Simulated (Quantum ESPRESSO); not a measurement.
# MnZn: spin spirals in supercells

Wanted: E(q) of MnZn at simple fractions of a reciprocal vector.

Main program and level: Quantum ESPRESSO 7.5; PBE; plane waves with GBRV 1.5 PBE potentials, no spin-orbit coupling, flat spiral in a supercell.

## Step 1: Starting point

Symmetry: Pm-3m, No. 221, cubic system. Conventional cell: a = 3.070 Å, b = 3.070 Å, c = 3.070 Å, α = 90.00°, β = 90.00°, γ = 90.00°. Mn has 8 Zn at 2.66 Å nearest. Zn has 8 Mn at 2.66 Å nearest. Farther neighbours are not listed.

The cell comes from the Crystallography Open Database.

## Step 2: Parallel moments, one cell

Input file pw.in:

```
&CONTROL
  calculation = 'scf'
  prefix = 'pwscf'
  outdir = './tmp'
  pseudo_dir = './pseudo'
  disk_io = 'nowf'
/
&SYSTEM
  ibrav = 0
  celldm(1) = 8
  nat = 2
  ntyp = 2
  ecutwfc = 34
  ecutrho = 238
  nbnd = 50
  occupations = 'smearing'
  smearing = 'fd'
  degauss = 0.00734986
  noncolin = .true.
  starting_magnetization(1) = 0.2333
  angle1(1) = 90
  angle2(1) = 0
  starting_magnetization(2) = 0
/
&ELECTRONS
  conv_thr = 2d-08
  electron_maxstep = 150
  mixing_beta = 0.3
/
ATOMIC_SPECIES
Mn     54.9380 mn_pbe_v1.5.uspp.F.UPF
Zn     65.3800 zn_pbe_v1.uspp.F.UPF
CELL_PARAMETERS alat
   0.7251824003251    0.0000000000000    0.0000000000000
   0.0000000000000    0.7251824003251    0.0000000000000
   0.0000000000000    0.0000000000000    0.7251824003251
ATOMIC_POSITIONS crystal
Mn      0.0000000000    0.0000000000    0.0000000000
Zn      0.5000000000    0.5000000000    0.5000000000
K_POINTS automatic
12 6 6 0 0 0
```

On the command line:

```sh
> OMP_NUM_THREADS=1 mpirun -n 4 pw.x -nk 4 -in pw.in > pw.out
```

Output:

```text
Program PWSCF v.7.5 starts

     Fixed quantization axis for GGA:     1.000000    0.000000    0.000000
     Message from routine setup:
     using ibrav=0 with symmetry is DISCOURAGED, use correct ibrav instead

     K-points division:     npool     =       4
     Subspace diagonalization in iterative solution of the eigenvalue problem:

     G-vector sticks info
     --------------------
     sticks:   dense  smooth     PW     G-vecs:    dense   smooth      PW
     Sum         641     357    121                12053     5185    1021

     Using Slab Decomposition

     bravais-lattice index     =            0
     lattice parameter (alat)  =       8.0000  a.u.
     unit-cell volume          =     195.2593 (a.u.)^3
     number of atoms/cell      =            2
     number of atomic types    =            2
     number of electrons       =        35.00
     number of Kohn-Sham states=           50
     kinetic-energy cutoff     =      34.0000  Ry
     charge density cutoff     =     238.0000  Ry
     scf convergence threshold =      2.0E-08
     mixing beta               =       0.3000
     number of iterations used =            8  plain     mixing
     Exchange-correlation= SLA  PW   PBE  PBE
                           (   1   4   3   4   0   0   0)
     Noncollinear calculation without spin-orbit

     celldm(1)=   8.000000  celldm(2)=   0.000000  celldm(3)=   0.000000
     celldm(4)=   0.000000  celldm(5)=   0.000000  celldm(6)=   0.000000

     crystal axes: (cart. coord. in units of alat)
               a(1) = (   0.725182   0.000000   0.000000 )
               a(2) = (   0.000000   0.725182   0.000000 )
               a(3) = (   0.000000   0.000000   0.725182 )

     reciprocal axes: (cart. coord. in units 2 pi/alat)
               b(1) = (  1.378963  0.000000  0.000000 )
               b(2) = (  0.000000  1.378963  0.000000 )
               b(3) = (  0.000000  0.000000  1.378963 )

     PseudoPot. # 1 for Mn read from file:
     mn_pbe_v1.5.uspp.F.UPF
     Pseudo is Ultrasoft + core correction, Zval = 15.0
     Generated by new atomic code, or converted to UPF format
     Using radial grid of  859 points,  6 beta functions with:
                l(1) =   0
                l(2) =   0
                l(3) =   1
                l(4) =   1
                l(5) =   2
                l(6) =   2
     Q(r) pseudized with  8 coefficients,  rinner =    0.950   0.950   0.950
                                                       0.950   0.950

     PseudoPot. # 2 for Zn read from file:
     zn_pbe_v1.uspp.F.UPF
     Pseudo is Ultrasoft, Zval = 20.0
     Generated by new atomic code, or converted to UPF format
     Using radial grid of  943 points,  6 beta functions with:
                l(1) =   0
                l(2) =   0
                l(3) =   1
                l(4) =   1
                l(5) =   2
                l(6) =   2
     Q(r) pseudized with  8 coefficients,  rinner =    1.100   1.100   1.100
                                                       1.100   1.100

     atomic species   valence    mass     pseudopotential
     Mn               15.00    54.93800     Mn( 1.00)
     Zn               20.00    65.38000     Zn( 1.00)

     16 Sym. Ops., with inversion, found

   Cartesian axes

     site n.     atom                  positions (alat units)
         1        Mn     tau(   1) = (   0.0000000   0.0000000   0.0000000  )
         2        Zn     tau(   2) = (   0.3625912   0.3625912   0.3625912  )

     number of k points=   118  Fermi-Dirac smearing, width (Ry)=  0.0073

     Number of k-points >= 100: set verbosity='high' to print them.

     Dense  grid:    12053 G-vectors     FFT dimensions: (  30,  30,  30)

     Smooth grid:     5185 G-vectors     FFT dimensions: (  24,  24,  24)

     Check: negative core charge=   -0.000028
     Generating pointlists ...
     new r_m :   0.2591 (alat units)  2.0725 (a.u.) for type    1
     new r_m :   0.2591 (alat units)  2.0725 (a.u.) for type    2

     Initial potential from superposition of free atoms

     starting charge      34.4998, renormalised to      35.0000

 ==============================================================================
     atom number    1 relative position :    0.0000   0.0000   0.0000
     charge :    13.526080  (integrated on a sphere of radius 0.259)
     magnetization :          3.096554    0.000000    0.000000
     magnetization/charge:    0.228932    0.000000    0.000000
     polar coord.: r, theta, phi [deg] :     3.096554   90.000000    0.000000

 ==============================================================================

 ==============================================================================
     atom number    2 relative position :    0.3626   0.3626   0.3626
     charge :    19.151917  (integrated on a sphere of radius 0.259)
     magnetization :          0.063705    0.000000    0.000000
     magnetization/charge:    0.003326    0.000000    0.000000
     polar coord.: r, theta, phi [deg] :     0.063705   90.000000    0.000000

 ==============================================================================
     Starting wfcs are   52 randomized atomic wfcs

     Self-consistent Calculation

     iteration #  1     ecut=    34.00 Ry     beta= 0.30
     Davidson diagonalization with overlap
     ethr =  1.00E-02,  avg # of iterations =  3.6

     total energy              =    -671.96644333 Ry
     estimated scf accuracy    <       2.40561620 Ry

     total magnetization       =     3.17    -0.00     0.00 Bohr mag/cell
     absolute magnetization    =     3.32 Bohr mag/cell

     iteration #  2     ecut=    34.00 Ry     beta= 0.30
     Davidson diagonalization with overlap
     ethr =  6.87E-03,  avg # of iterations =  2.0

     total energy              =    -672.63503199 Ry
     estimated scf accuracy    <       0.77911538 Ry

     total magnetization       =     3.11     0.00     0.00 Bohr mag/cell
     absolute magnetization    =     3.29 Bohr mag/cell

     iteration #  3     ecut=    34.00 Ry     beta= 0.30
     Davidson diagonalization with overlap
     ethr =  2.23E-03,  avg # of iterations =  2.0

     total energy              =    -672.73156751 Ry
     estimated scf accuracy    <       0.05590153 Ry

     total magnetization       =     3.25    -0.00    -0.00 Bohr mag/cell
     absolute magnetization    =     3.49 Bohr mag/cell

     [... further iterations left out ...]

     iteration # 11     ecut=    34.00 Ry     beta= 0.30
     Davidson diagonalization with overlap
     ethr =  1.43E-08,  avg # of iterations =  2.0

     total energy              =    -672.74158154 Ry
     estimated scf accuracy    <       0.00000111 Ry

     total magnetization       =     3.33    -0.00    -0.00 Bohr mag/cell
     absolute magnetization    =     3.66 Bohr mag/cell

     iteration # 12     ecut=    34.00 Ry     beta= 0.30
     Davidson diagonalization with overlap
     ethr =  3.16E-09,  avg # of iterations =  2.1

     total energy              =    -672.74158149 Ry
     estimated scf accuracy    <       0.00000139 Ry

     total magnetization       =     3.33     0.00    -0.00 Bohr mag/cell
     absolute magnetization    =     3.66 Bohr mag/cell

     iteration # 13     ecut=    34.00 Ry     beta= 0.30
     Davidson diagonalization with overlap
     ethr =  3.16E-09,  avg # of iterations =  2.0

     total energy              =    -672.74158165 Ry
     estimated scf accuracy    <       0.00000007 Ry

     total magnetization       =     3.33    -0.00     0.00 Bohr mag/cell
     absolute magnetization    =     3.66 Bohr mag/cell

     iteration # 14     ecut=    34.00 Ry     beta= 0.30
     Davidson diagonalization with overlap
     ethr =  1.92E-10,  avg # of iterations =  2.1

 ==============================================================================
     atom number    1 relative position :    0.0000   0.0000   0.0000
     charge :    13.466706  (integrated on a sphere of radius 0.259)
     magnetization :          3.340798    0.000000    0.000000
     magnetization/charge:    0.248078    0.000000    0.000000
     polar coord.: r, theta, phi [deg] :     3.340798   90.000000    0.000000

 ==============================================================================

 ==============================================================================
     atom number    2 relative position :    0.3626   0.3626   0.3626
     charge :    18.776147  (integrated on a sphere of radius 0.259)
     magnetization :         -0.068571   -0.000000    0.000000
     magnetization/charge:   -0.003652   -0.000000    0.000000
     polar coord.: r, theta, phi [deg] :     0.068571   90.000000 -180.000000

 ==============================================================================

     End of self-consistent calculation

     Number of k-points >= 100: set verbosity='high' to print the bands.

     the Fermi energy is    14.3407 ev

!    total energy              =    -672.74158166 Ry
     estimated scf accuracy    <          8.2E-09 Ry
     smearing contrib. (-TS)   =      -0.00350952 Ry
     internal energy E=F+TS    =    -672.73807213 Ry

     The total energy is F=E-TS. E is the sum of the following terms:
     one-electron contribution =    -460.14672745 Ry
     hartree contribution      =     244.83413778 Ry
     xc contribution           =     -68.82109377 Ry
     ewald contribution        =    -388.60438869 Ry

     total magnetization       =     3.33    -0.00    -0.00 Bohr mag/cell
     absolute magnetization    =     3.66 Bohr mag/cell

     convergence has been achieved in  14 iterations

=------------------------------------------------------------------------------=
   JOB DONE.
=------------------------------------------------------------------------------=
```

Wall time 77 s (4 MPI ranks of Arm Neoverse N1, shared host); peak memory 0.38 GiB.

Spin moment in the atom's sphere by atom:

```csv
atom,x (μB),y (μB),z (μB),size
Mn1,3.34,0.00,0.00,3.34
Zn2,-0.07,0.00,0.00,0.07
```

Read from the output:

| Item | Value |
| --- | --- |
| smearing term TS | 0.04775 eV |
| magnetization | 3.33, 0, 0 μB |
| absolute magnetization | 3.663 μB |
| final state | ferromagnetic |

## Step 3: One turn in 2 cells along the input cell's a

Neighbouring cells are turned by 180° in the xy plane; the cell holds 4 atoms.

Input file pw.in:

```
&CONTROL
  calculation = 'scf'
  prefix = 'pwscf'
  outdir = './tmp'
  pseudo_dir = './pseudo'
  disk_io = 'nowf'
/
&SYSTEM
  ibrav = 0
  celldm(1) = 8
  nat = 4
  ntyp = 4
  ecutwfc = 34
  ecutrho = 238
  nbnd = 90
  occupations = 'smearing'
  smearing = 'fd'
  degauss = 0.00734986
  noncolin = .true.
  starting_magnetization(1) = 0.2333
  angle1(1) = 90
  angle2(1) = 0
  starting_magnetization(2) = 0.2333
  angle1(2) = 90
  angle2(2) = 180
  starting_magnetization(3) = 0
  starting_magnetization(4) = 0
/
&ELECTRONS
  conv_thr = 4d-08
  electron_maxstep = 150
  mixing_beta = 0.3
/
ATOMIC_SPECIES
Mn1    54.9380 mn_pbe_v1.5.uspp.F.UPF
Mn2    54.9380 mn_pbe_v1.5.uspp.F.UPF
Zn1    65.3800 zn_pbe_v1.uspp.F.UPF
Zn2    65.3800 zn_pbe_v1.uspp.F.UPF
CELL_PARAMETERS alat
   1.4503648006503    0.0000000000000    0.0000000000000
   0.0000000000000    0.7251824003251    0.0000000000000
   0.0000000000000    0.0000000000000    0.7251824003251
ATOMIC_POSITIONS crystal
Mn1     0.0000000000    0.0000000000    0.0000000000
Mn2     0.5000000000    0.0000000000    0.0000000000
Zn1     0.2500000000    0.5000000000    0.5000000000
Zn2     0.7500000000    0.5000000000    0.5000000000
K_POINTS automatic
6 6 6 0 0 0
```

Output:

```text
     [... lines left out ...]
Program PWSCF v.7.5 starts
     [... lines left out ...]
     number of atoms/cell      =            4
     [... lines left out ...]
     number of electrons       =        70.00
     number of Kohn-Sham states=           90
     kinetic-energy cutoff     =      34.0000  Ry
     charge density cutoff     =     238.0000  Ry
     scf convergence threshold =      4.0E-08
     [... lines left out ...]
     Noncollinear calculation without spin-orbit
     [... lines left out ...]
      8 Sym. Ops. (no inversion) found
     [... lines left out ...]
     number of k points=    42  Fermi-Dirac smearing, width (Ry)=  0.0073
     [... lines left out ...]
     iteration # 14     ecut=    34.00 Ry     beta= 0.30
     [... lines left out ...]
     atom number    1 relative position :    0.0000   0.0000   0.0000
     [... lines left out ...]
     magnetization :          3.392964    0.000000    0.000000
     [... lines left out ...]
     atom number    2 relative position :    0.7252   0.0000   0.0000
     [... lines left out ...]
     magnetization :         -3.392976    0.000000    0.000000
     [... lines left out ...]
     atom number    3 relative position :    0.3626   0.3626   0.3626
     [... lines left out ...]
     magnetization :          0.000000   -0.000000    0.000000
     [... lines left out ...]
     atom number    4 relative position :    1.0878   0.3626   0.3626
     [... lines left out ...]
     magnetization :         -0.000000    0.000000   -0.000000
     [... lines left out ...]
     the Fermi energy is    14.3713 ev
!    total energy              =   -1345.47453385 Ry
     estimated scf accuracy    <       0.00000002 Ry
     smearing contrib. (-TS)   =      -0.00879621 Ry
     [... lines left out ...]
     total magnetization       =    -0.00     0.00     0.00 Bohr mag/cell
     absolute magnetization    =     7.30 Bohr mag/cell
     convergence has been achieved in  14 iterations
```

The job ended after 2.3 min (4 MPI ranks; peak memory 0.55 GiB).

Spin moment in the atom's sphere by atom:

```csv
atom,x (μB),y (μB),z (μB),size
Mn1,3.39,0.00,0.00,3.39
Mn2,-3.39,0.00,0.00,3.39
Zn3,0.00,0.00,0.00,0.00
Zn4,0.00,0.00,0.00,0.00
```

Read from the output:

```
smearing term TS       : 0.1197 eV
magnetization          : 0, 0, 0 μB
absolute magnetization : 7.304 μB
final state            : antiferromagnetic
```

## Step 4: One turn in 3 cells along the input cell's a

Neighbouring cells are turned by 120° in the xy plane; the cell holds 6 atoms.

Input file pw.in:

```
&CONTROL
  calculation = 'scf'
  prefix = 'pwscf'
  outdir = './tmp'
  pseudo_dir = './pseudo'
  disk_io = 'nowf'
/
&SYSTEM
  ibrav = 0
  celldm(1) = 8
  nat = 6
  ntyp = 6
  ecutwfc = 34
  ecutrho = 238
  nbnd = 130
  occupations = 'smearing'
  smearing = 'fd'
  degauss = 0.00734986
  noncolin = .true.
  starting_magnetization(1) = 0.2333
  angle1(1) = 90
  angle2(1) = 0
  starting_magnetization(2) = 0.2333
  angle1(2) = 90
  angle2(2) = 120
  starting_magnetization(3) = 0.2333
  angle1(3) = 90
  angle2(3) = -120
  starting_magnetization(4) = 0
  starting_magnetization(5) = 0
  starting_magnetization(6) = 0
/
&ELECTRONS
  conv_thr = 6d-08
  electron_maxstep = 150
  mixing_beta = 0.3
/
ATOMIC_SPECIES
Mn1    54.9380 mn_pbe_v1.5.uspp.F.UPF
Mn2    54.9380 mn_pbe_v1.5.uspp.F.UPF
Mn3    54.9380 mn_pbe_v1.5.uspp.F.UPF
Zn1    65.3800 zn_pbe_v1.uspp.F.UPF
Zn2    65.3800 zn_pbe_v1.uspp.F.UPF
Zn3    65.3800 zn_pbe_v1.uspp.F.UPF
CELL_PARAMETERS alat
   2.1755472009754    0.0000000000000    0.0000000000000
   0.0000000000000    0.7251824003251    0.0000000000000
   0.0000000000000    0.0000000000000    0.7251824003251
ATOMIC_POSITIONS crystal
Mn1     0.0000000000    0.0000000000    0.0000000000
Mn2     0.3333333333    0.0000000000    0.0000000000
Mn3     0.6666666667    0.0000000000    0.0000000000
Zn1     0.1666666667    0.5000000000    0.5000000000
Zn2     0.5000000000    0.5000000000    0.5000000000
Zn3     0.8333333333    0.5000000000    0.5000000000
K_POINTS automatic
4 6 6 0 0 0
```

Output:

```text
     [... lines left out ...]
Program PWSCF v.7.5 starts
     [... lines left out ...]
     number of atoms/cell      =            6
     [... lines left out ...]
     number of electrons       =       105.00
     number of Kohn-Sham states=          130
     kinetic-energy cutoff     =      34.0000  Ry
     charge density cutoff     =     238.0000  Ry
     scf convergence threshold =      6.0E-08
     [... lines left out ...]
     Noncollinear calculation without spin-orbit
     [... lines left out ...]
      2 Sym. Ops. (no inversion) found
     [... lines left out ...]
     number of k points=    84  Fermi-Dirac smearing, width (Ry)=  0.0073
     [... lines left out ...]
     iteration # 18     ecut=    34.00 Ry     beta= 0.30
     [... lines left out ...]
     atom number    1 relative position :    0.0000   0.0000   0.0000
     [... lines left out ...]
     magnetization :          3.339660   -0.000013    0.000000
     [... lines left out ...]
     atom number    2 relative position :    0.7252   0.0000   0.0000
     [... lines left out ...]
     magnetization :         -1.669829    2.892233   -0.000000
     [... lines left out ...]
     atom number    3 relative position :    1.4504   0.0000   0.0000
     [... lines left out ...]
     magnetization :         -1.669782   -2.892156   -0.000000
     [... lines left out ...]
     atom number    4 relative position :    0.3626   0.3626   0.3626
     [... lines left out ...]
     magnetization :         -0.014693   -0.025480   -0.000000
     [... lines left out ...]
     atom number    5 relative position :    1.0878   0.3626   0.3626
     [... lines left out ...]
     magnetization :          0.029419    0.000001    0.000000
     [... lines left out ...]
     atom number    6 relative position :    1.8130   0.3626   0.3626
     [... lines left out ...]
     magnetization :         -0.014692    0.025484    0.000000
     [... lines left out ...]
     the Fermi energy is    14.3851 ev
!    total energy              =   -2018.21507172 Ry
     estimated scf accuracy    <       0.00000004 Ry
     smearing contrib. (-TS)   =      -0.01192033 Ry
     [... lines left out ...]
     total magnetization       =     0.00     0.00     0.00 Bohr mag/cell
     absolute magnetization    =    10.86 Bohr mag/cell
     convergence has been achieved in  18 iterations
```

Wall time 14 min (4 MPI ranks); peak memory 1.2 GiB; 57 min of CPU time.

Spin moment in the atom's sphere by atom:

```csv
atom,x (μB),y (μB),z (μB),size
Mn1,3.34,0.00,0.00,3.34
Mn2,-1.67,2.89,0.00,3.34
Mn3,-1.67,-2.89,0.00,3.34
Zn4,-0.01,-0.03,0.00,0.03
Zn5,0.03,0.00,0.00,0.03
Zn6,-0.01,0.03,0.00,0.03
```

This step gave:

```yaml
smearing_term_ts: 0.1622 eV
magnetization: 0, 0, 0 μB
absolute_magnetization: 10.86 μB
final_state: non-collinear
```

[end of part 1 of 2]

[Logs and program files are shortened in this print: banners, set-up blocks, solver, clock and traceback lines can be left out without a mark of their own.]

[Logs are printed without paths, hosts, clocks, repeated set-up lines and the standing remarks that a program may print on its own settings, such as how far it seeks lower states.]

[Hosts, paths, dates, database ids (printed as entryN), source tags and the programs' standing remarks are cut or masked in the printed files.]

[Where a cell is said to come from a database of computed structures, the database is the Materials Project.]
